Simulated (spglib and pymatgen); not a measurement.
## TaAlCu in Amm2

Space group Amm2 (No. 38); a = 7.9202 Å, b = 5.0653 Å, c = 8.7632 Å, α = 90.00°, β = 90.00°, γ = 90.00°

```json
[
 {"atom": "Ta", "site": "4c", "symmetry": ".m.", "x": "0.3140", "y": "0.0000", "z": "0.6657"},
 {"atom": "Ta", "site": "4c", "symmetry": ".m.", "x": "0.1819", "y": "0.0000", "z": "0.3325"},
 {"atom": "Al", "site": "2b", "symmetry": "mm2", "x": "0.5000", "y": "0.5000", "z": "0.6700"},
 {"atom": "Al", "site": "4e", "symmetry": "m..", "x": "0.5000", "y": "0.2453", "z": "0.4145"},
 {"atom": "Al", "site": "2a", "symmetry": "mm2", "x": "0.0000", "y": "0.0000", "z": "0.8307"},
 {"atom": "Cu", "site": "4d", "symmetry": "m..", "x": "0.0000", "y": "0.2561", "z": "0.0862"},
 {"atom": "Cu", "site": "4c", "symmetry": ".m.", "x": "0.2500", "y": "0.0000", "z": "0.0008"}
]
```

Task: Do the factor-group analysis of the Γ-point phonons.

Result: Point group mm2, 12 atoms in the primitive cell, 36 modes. Γ = 12A1 + 5A2 + 10B1 + 9B2. Acoustic: A1 + B1 + B2. IR active: 11A1 + 9B1 + 8B2. Raman active: 11A1 + 5A2 + 9B1 + 8B2. Silent: none. (Labels as in phonopy's character tables, standard setting.)

Task: Which tensor components does the point group allow?

Result: 
```
Property                                                                                Value
------------------------  -------------------------------------------------------------------
Point group                                                                               mm2
Centre of inversion                                                                        no
Chiral (Sohncke) group                                                                     no
Spontaneous polarisation                                                allowed, components z
Dielectric tensor                                       3 independent; non-zero ε11, ε22, ε33
Piezoelectric tensor                          5 independent; non-zero d15, d24, d31, d32, d33
Elastic tensor            9 independent; non-zero C11, C12, C13, C22, C23, C33, C44, C55, C66
```

(Cartesian frame: a along x, b in the xy plane; Voigt indices.)

Coordinates from mp-1218074 of the Materials Project (computed, not measured). Worked out with spglib and pymatgen to 0.01 Å.
